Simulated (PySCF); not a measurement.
C2H4F2Si, SMILES F/C=C\[SiH2]F.

Coordinates come from a TPSSh-D3(BJ)/def2-SVP optimisation. The structure was generated by enumeration; whether it is a known compound was not checked. Other conformers were not sampled.

Two levels are set side by side: TDA-PBE/def2-SVPD (PySCF) and TDA-PBE0/def2-SVPD (PySCF). Vertical, same geometry. The lowest singlet is HOMO→LUMO+1 100 % with PBE and HOMO→LUMO+1 97 % with the other functional; states are paired by order. Differences are taken from unrounded values.

| quantity | TDA-PBE |
|---|---|
| lowest singlet excitation (eV) | 6.11 |
| lowest triplet excitation (TDA) (eV) | 4.21 |
| first bright state (f over 0.05) (eV) | 6.54 |
| its oscillator strength | 0.13 |

**Question.** These are the TDA-PBE values. What does TDA-PBE0 give? (The exact figures need the calculation; the answer reports its results.)

**Answer.** 
```json
[
 {"quantity": "lowest singlet excitation (eV)", "TDA-PBE0": "6.79", "TDA-PBE minus TDA-PBE0": "-0.68"},
 {"quantity": "lowest triplet excitation (TDA) (eV)", "TDA-PBE0": "4.11", "TDA-PBE minus TDA-PBE0": "0.10"},
 {"quantity": "first bright state (f over 0.05) (eV)", "TDA-PBE0": "7.26", "TDA-PBE minus TDA-PBE0": "-0.72"},
 {"quantity": "its oscillator strength", "TDA-PBE0": "0.38", "TDA-PBE minus TDA-PBE0": "-0.25"}
]
```

Functionals without exact exchange tend to place singlet excitations lower, as here. Differences between two approximate levels are no errors against the true value.

Rough cost on one machine, each run with all the roots and properties that it gave: TDA-PBE0 against TDA-PBE about 2 times.
